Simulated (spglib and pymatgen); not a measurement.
```
CELL_PARAMETERS angstrom
      5.26865     0.00000     0.00000
      0.00000     6.61792     0.00000
     -4.94966     0.00000    12.59031
ATOMIC_POSITIONS crystal
  Sr 0.21881 0.28268 0.23193
  Sr 0.78119 0.71732 0.76807
  Sr 0.78119 0.78268 0.26807
  Sr 0.21881 0.21732 0.73193
  Cu 0.50000 0.50000 0.00000
  Cu 0.50000 0.00000 0.50000
  Se 0.07786 0.75418 0.07345
  Se 0.92214 0.24582 0.92655
  Se 0.92214 0.25418 0.42655
  Se 0.07786 0.74582 0.57345
  Cl 0.58256 0.14384 0.11494
  Cl 0.41744 0.85616 0.88506
  Cl 0.41744 0.64384 0.38506
  Cl 0.58256 0.35616 0.61494
  O  0.87591 0.57046 0.10418
  O  0.12409 0.42954 0.89582
  O  0.12409 0.07046 0.39582
  O  0.87591 0.92954 0.60418
  O  0.14242 0.90581 0.18078
  O  0.85758 0.09419 0.81922
  O  0.85758 0.40581 0.31922
  O  0.14242 0.59419 0.68078
  O  0.37803 0.60922 0.11362
  O  0.62197 0.39078 0.88638
  O  0.62197 0.10922 0.38638
  O  0.37803 0.89078 0.61362
```

Problem. Give it as an XYZ file.

Solution. 
```xyz
26
Lattice="5.2687 0.0000 0.0000 0.0000 6.6179 0.0000 -4.9497 0.0000 12.5903" Properties=species:S:1:pos:R:3 pbc="T T T"
Sr     0.0049     1.8708     2.9201
Sr     0.3141     4.7472     9.6702
Sr     2.7890     5.1797     3.3751
Sr    -2.4700     1.4382     9.2152
Cu     2.6343     3.3090     0.0000
Cu     0.1595     0.0000     6.2952
Se     0.0467     4.9911     0.9248
Se     0.2723     1.6268    11.6655
Se     2.7472     1.6821     5.3704
Se    -2.4282     4.9358     7.2199
Cl     2.5004     0.9519     1.4471
Cl    -2.1814     5.6660    11.1432
Cl     0.2934     4.2609     4.8480
Cl     0.0256     2.3570     7.7423
O      4.0992     3.7753     1.3117
O     -3.7802     2.8427    11.2786
O     -1.3054     0.4663     4.9835
O      1.6244     6.1516     7.6068
O     -0.1444     5.9946     2.2761
O      0.4634     0.6233    10.3142
O      2.9383     2.6856     4.0191
O     -2.6193     3.9323     8.5712
O      1.4293     4.0318     1.4305
O     -1.1103     2.5862    11.1598
O      1.3645     0.7228     4.8646
O     -1.0455     5.8951     7.7257
```

Coordinates from mp-1193439 of the Materials Project (computed, not measured). By spglib and pymatgen, symprec 0.01 Å.
